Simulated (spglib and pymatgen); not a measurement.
## MgSc₃Ru₂ in P4/mmm

Space group P4/mmm (No. 123); a = b = 3.241 Å, c = 10.834 Å, α = β = γ = 90.00°

```tsv
atom	site	symmetry	x	y	z
Mg	1d	4/mmm	0.5000	0.5000	0.5000
Sc	1a	4/mmm	0.0000	0.0000	0.0000
Sc	2g	4mm	0.0000	0.0000	0.2854
Ru	2h	4mm	0.5000	0.5000	0.1526
```

In a 2×2×2 supercell of the conventional cell, repeated periodically, the Mg atom at (0.5000, 0.5000, 0.5000) of the first cell is removed; no atom relaxes.

### Question
Which space group has the crystal after this change?

### Answer
Tetragonal, point group 4/mmm (order 16, from 16), Pearson symbol tP47. Sites in one of the equivalent settings:

Space group P4/mmm (No. 123); a = b = 6.482 Å, c = 21.669 Å, α = β = γ = 90.00°

```csv
atom,site,symmetry,x,y,z
Mg,1b,4/mmm,0.0000,0.0000,0.5000
Mg,2f,mmm.,0.0000,0.5000,0.0000
Mg,2e,mmm.,0.0000,0.5000,0.5000
Mg,1c,4/mmm,0.5000,0.5000,0.0000
Mg,1d,4/mmm,0.5000,0.5000,0.5000
Sc,8r,..m,0.2500,0.2500,0.2500
Sc,8r,..m,0.2500,0.2500,0.1073
Sc,8r,..m,0.2500,0.2500,0.3927
Ru,2g,4mm,0.0000,0.0000,0.1737
Ru,2g,4mm,0.0000,0.0000,0.3263
Ru,4i,2mm.,0.0000,0.5000,0.1737
Ru,4i,2mm.,0.0000,0.5000,0.3263
Ru,2h,4mm,0.5000,0.5000,0.1737
Ru,2h,4mm,0.5000,0.5000,0.3263
```

Structure: Materials Project mp-1018799, relaxed with DFT. Worked out with spglib and pymatgen to 0.01 Å.
